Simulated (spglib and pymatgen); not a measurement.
## Mg2SiSe4: one structure

Input:

```
Mg2SiSe4
1.0
   13.39363     0.00000     0.00000
    0.00000     7.83273     0.00000
    0.00000     0.00000     6.25592
Mg Si Se
8 4 16
Cartesian
  0.00000   3.91636   0.00000
  6.69681   3.91636   3.12796
  6.69681   0.00000   3.12796
  0.00000   0.00000   0.00000
 10.29367   5.87455   3.10237
  3.09996   1.95818   3.15355
  9.79677   1.95818   6.23033
  3.59686   5.87455   0.02559
  7.88858   5.87455   5.66736
  5.50505   1.95818   0.58856
 12.20186   1.95818   2.53940
  1.19177   5.87455   3.71652
  7.93465   5.87455   1.66176
  5.45898   1.95818   4.59416
 12.15579   1.95818   4.78972
  1.23784   5.87455   1.46620
  5.79328   5.87455   4.73586
  7.60035   1.95818   1.52006
  0.90353   1.95818   1.60790
 12.49010   5.87455   4.64802
  8.94025   4.08438   4.69770
  4.45338   3.74835   1.55822
 11.15020   3.74835   1.56974
  2.24343   4.08438   4.68618
  2.24343   7.66472   4.68618
 11.15020   0.16801   1.56974
  4.45338   0.16801   1.55822
  8.94025   7.66472   4.69770
```

Task: Determine the space group and list the independent atoms.

Result: Orthorhombic, point group mmm, Pearson symbol oP28; the primitive cell holds 28 atoms. Sites, in one of the equivalent choices of origin:

Space group Pnma (No. 62); a = 13.3936 Å, b = 7.8327 Å, c = 6.2559 Å, α = 90.00°, β = 90.00°, γ = 90.00°

```tsv
atom	site	symmetry	x	y	z
Mg	4a	-1	0.0000	0.0000	0.0000
Mg	4c	.m.	0.2315	0.2500	0.5041
Si	4c	.m.	0.4110	0.2500	0.0941
Se	4c	.m.	0.0924	0.7500	0.2344
Se	4c	.m.	0.0675	0.2500	0.2570
Se	8d	1	0.3325	0.0214	0.2491
```

The structure is the DFT-relaxed one (GGA, GGA+U or r2SCAN) of Materials Project entry mp-1192582. Worked out with spglib and pymatgen to 0.01 Å.
